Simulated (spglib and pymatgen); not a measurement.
**CsSi₂HO₅ in P2₁2₁2₁**

```cif
data_H4Cs4O20Si8
_chemical_formula_sum 'Cs4 Si8 H4 O20'
_space_group_name_H-M_alt 'P212121'
_space_group_IT_number 19
_space_group_name_Hall 'P 2ac 2ab'
_cell_length_a 5.04642
_cell_length_b 9.07446
_cell_length_c 13.20444
_cell_angle_alpha 90.000
_cell_angle_beta 90.000
_cell_angle_gamma 90.000
loop_
_space_group_symop_operation_xyz
  'x, y, z'
  '-x+1/2, -y, z+1/2'
  'x+1/2, -y+1/2, -z'
  '-x, y+1/2, -z+1/2'
loop_
_atom_site_label
_atom_site_type_symbol
_atom_site_symmetry_multiplicity
_atom_site_Wyckoff_symbol
_atom_site_fract_x
_atom_site_fract_y
_atom_site_fract_z
_atom_site_occupancy
Cs1 Cs 4 a 0.06660 0.25390 0.19020 1
Si1 Si 4 a 0.47000 0.42380 0.43480 1
Si2 Si 4 a 0.46870 0.07120 0.42900 1
H1 H 4 a 0.51310 0.00130 0.23660 1
O1 O 4 a 0.44940 0.24930 0.40430 1
O2 O 4 a 0.27070 0.03660 0.52610 1
O3 O 4 a 0.23010 0.53500 0.02850 1
O4 O 4 a 0.60470 0.02230 0.16350 1
O5 O 4 a 0.09690 0.02360 0.83050 1
```

Problem. How many optical modes are there at Γ, of which symmetry, and which show in IR and Raman spectra?

Solution. Point group 222, 36 atoms in the primitive cell, 108 modes. Γ = 27A + 27B1 + 27B2 + 27B3. Acoustic: B1 + B2 + B3. IR active: 26B1 + 26B2 + 26B3. Raman active: 27A + 26B1 + 26B2 + 26B3. Silent: none. (Labels as in phonopy's character tables, standard setting.)

Structure: Materials Project mp-1226125, relaxed with DFT. By spglib and pymatgen, symprec 0.01 Å.
